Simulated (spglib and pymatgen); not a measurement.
CaMnGeO$_{4}$: orthorhombic, a = 11.4442 Å, b = 6.6058 Å, c = 5.1518 Å, α = 90.00°, β = 90.00°, γ = 90.00°.

Q: Give the spacings of the planes (323) and (1 -2 1) and the angle between them.

A: d(323) = 1.415 Å, d(1 -2 1) = 2.702 Å, angle between normals 80.3°; both lie in the zone [1 0 -1].

Q: Give the spacings of the planes (2 -1 0) and (-2 3 3) and the angle between them.

A: d(2 -1 0) = 4.325 Å, d(-2 3 3) = 1.318 Å, angle between normals 124.5°; both lie in the zone [-3 -6 4].

Q: Compute d for (231) and (023) and their interplanar angle.

A: d(231) = 1.909 Å, d(023) = 1.524 Å, angle between normals 43.2°; both lie in the zone [7 -6 4].

Coordinates from mp-1214074 of the Materials Project (computed, not measured). (spglib and pymatgen; tolerance 0.01 Å.)
